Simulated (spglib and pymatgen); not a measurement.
## Sc₃InB structure problem

```cif
data_BInSc3
_chemical_formula_sum 'Sc3 In1 B1'
_space_group_name_H-M_alt 'Pm-3m'
_space_group_IT_number 221
_space_group_name_Hall '-P 4 2 3'
_cell_length_a 4.68898
_cell_length_b 4.68898
_cell_length_c 4.68898
_cell_angle_alpha 90.000
_cell_angle_beta 90.000
_cell_angle_gamma 90.000
loop_
_atom_site_label
_atom_site_type_symbol
_atom_site_symmetry_multiplicity
_atom_site_Wyckoff_symbol
_atom_site_fract_x
_atom_site_fract_y
_atom_site_fract_z
_atom_site_occupancy
Sc1 Sc 3 c 0.00000 0.50000 0.50000 1
In1 In 1 a 0.00000 0.00000 0.00000 1
B1 B 1 b 0.50000 0.50000 0.50000 1
```

Problem. Compute the powder pattern for Mo Kα radiation (λ = 0.71073 Å).

Solution. Simulated powder pattern, Mo Kα, λ = 0.71073 Å (kinematic, ideal powder, no thermal factors, no anomalous dispersion; the 30 strongest lines at most, above 1 %, up to 2θ = 45°):

```csv
2θ (°),d (Å),I/Imax (%),hkl
8.69,4.689,17,(100)
12.31,3.316,27,(110)
15.09,2.707,100,(111)
17.44,2.344,57,(200)
19.51,2.097,11,(210)
21.40,1.914,13,(211)
24.76,1.658,40,(220)
26.28,1.563,6.1,(221)+(300)
27.73,1.483,6.0,(310)
29.12,1.414,43,(311)
30.44,1.354,14,(222)
31.72,1.300,2.8,(320)
32.95,1.253,7.1,(321)
35.29,1.172,6.2,(400)
36.42,1.137,3.6,(410)+(322)
37.51,1.105,3.5,(411)+(330)
38.58,1.076,16,(331)
39.62,1.048,16,(420)
40.64,1.023,2.5,(421)
41.64,1.000,1.6,(332)
43.59,0.957,12,(422)
44.54,0.938,1.1,(430)+(500)
```

Coordinates from mp-19726 of the Materials Project (computed, not measured). By spglib and pymatgen, symprec 0.01 Å.
